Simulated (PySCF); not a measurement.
Gas-phase reaction: SnF2 + 2 CF = SnF4 + 2 C

Method: PySCF energies (xtb for GFN2) plus ideal-gas RRHO corrections (1 bar). † marks an energy on the PBE0/def2-TZVP geometry and frequencies; other levels use their own. MP2 and CCSD(T) freeze the core. Open shells (unrestricted): CF (multiplicity 2, electronic degeneracy 4), C (multiplicity 3, electronic degeneracy 9); the rest are closed-shell singlets. GFN2 has no spin-polarisation term. Spin-orbit splitting is ignored; it lowers the true energy and changes the entropy of CF, C. Sn: scalar-relativistic def2 core potential, no spin-orbit coupling. MP2 isn't extrapolated to the basis-set limit; its ΔH°(298 K) is 362.0 kJ in def2-SVP and 377.6 kJ in def2-TZVPP. CCSD(T) isn't extrapolated to the basis-set limit; its ΔH°(298 K) is 388.2 kJ in def2-SVP and 373.8 kJ in def2-TZVPP. The harmonic model lacks anharmonicity and excited electronic states, which grow with temperature; levels with a mode under 35 cm⁻¹ are left out.

ΔH° and ΔS° at 298 K: BLYP/def2-TZVP† 488 kJ, -67 J/K; CCSD(T)/def2-SVP† 388 kJ, -67 J/K; GFN2-xTB 864 kJ, -40 J/K; MP2/def2-TZVPP† 378 kJ, -67 J/K; PBE/def2-SVP 537 kJ, -64 J/K; PBE/def2-TZVP† 495 kJ, -67 J/K.

Problem. With the heat capacities included, give log10 K (1 bar) at 500, 800, 1000, 2000, 2500 K from BLYP/def2-TZVP†, CCSD(T)/def2-SVP†, GFN2-xTB, MP2/def2-TZVPP†, PBE/def2-SVP, PBE/def2-TZVP†.

Solution. 
```csv
T (K),BLYP/def2-TZVP†,CCSD(T)/def2-SVP†,GFN2-xTB,MP2/def2-TZVPP†,PBE/def2-SVP,PBE/def2-TZVP†
500,-54.4,-43.9,-92.1,-42.8,-59.3,-55.1
800,-35.0,-28.5,-58.0,-27.8,-38.0,-35.5
1000,-28.4,-23.2,-46.5,-22.7,-30.8,-28.8
2000,-15.1,-12.5,-23.3,-12.3,-16.2,-15.3
2500,-12.4,-10.3,-18.6,-10.1,-13.2,-12.5
```
